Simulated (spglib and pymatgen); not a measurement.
Simulated powder pattern, Cu Kα, λ = 1.54184 Å (kinematic, ideal powder, no thermal factors, no anomalous dispersion; the 14 strongest lines at most, above 1 %, up to 2θ = 90°):

```
2θ (°)  I/Imax (%)
------  ----------
18.51           24
19.06           16
19.25           37
23.96           25
25.78           49
28.34          100
29.58           74
33.22           20
34.35           38
35.17           32
44.57           18
53.56           19
54.15           25
64.59           21
```

### Question
Pick the candidate that matches the pattern.
A. Li2MnGeO4, Pmn2₁ (No. 31), a = 6.5186 Å, b = 5.5615 Å, c = 5.1567 Å, α = β = γ = 90.00°
B. LiSc(GeO3)2, P2₁/c (No. 14), a = 9.8333 Å, b = 9.2212 Å, c = 5.5313 Å, α = γ = 90.00°, β = 102.81°
C. LiNbGeO5, Pnma (No. 62), a = 7.8218 Å, b = 6.7390 Å, c = 7.5240 Å, α = β = γ = 90.00°
D. LiAl(GeO3)2, P2₁/c (No. 14), a = 5.4588 Å, b = 8.4904 Å, c = 9.5963 Å, α = γ = 90.00°, β = 101.14°

### Answer
B, LiSc(GeO3)2, P2₁/c (No. 14), a = 9.8333 Å, b = 9.2212 Å, c = 5.5313 Å, α = γ = 90.00°, β = 102.81°

Other candidates: LiAl(GeO3)2, DFT-relaxed, Materials Project mp-1020030; Li2MnGeO4, DFT-relaxed, Materials Project mp-1210796; LiNbGeO5, DFT-relaxed, Materials Project mp-6456.

The structure is the DFT-relaxed one (GGA, GGA+U or r2SCAN) of Materials Project entry mp-1194740. (spglib and pymatgen; tolerance 0.01 Å.)
